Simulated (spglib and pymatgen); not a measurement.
## CoPO₄ in Cc

Space group Cc (No. 9); a = 8.452 Å, b = 5.219 Å, c = 8.758 Å, α = γ = 90.00°, β = 108.31°

```csv
atom,site,symmetry,x,y,z
Co,4a,1,0.0036,0.7101,0.2561
P,4a,1,0.1244,0.1995,0.1251
O,4a,1,0.0592,0.3790,0.2305
O,4a,1,0.4979,0.3066,0.4553
O,4a,1,0.1470,0.0681,0.7010
O,4a,1,0.2936,0.2869,0.1138
```

**Question.** Decompose the zone-centre vibrations into irreducible representations and say which are IR or Raman active.

**Answer.** Point group m, 12 atoms in the primitive cell, 36 modes. Γ = 18A' + 18A''. Acoustic: 2A' + A''. IR active: 16A' + 17A''. Raman active: 16A' + 17A''. Silent: none. (Labels as in phonopy's character tables, standard setting.)

Structure: Materials Project mp-849770, relaxed with DFT. Worked out with spglib and pymatgen to 0.01 Å.
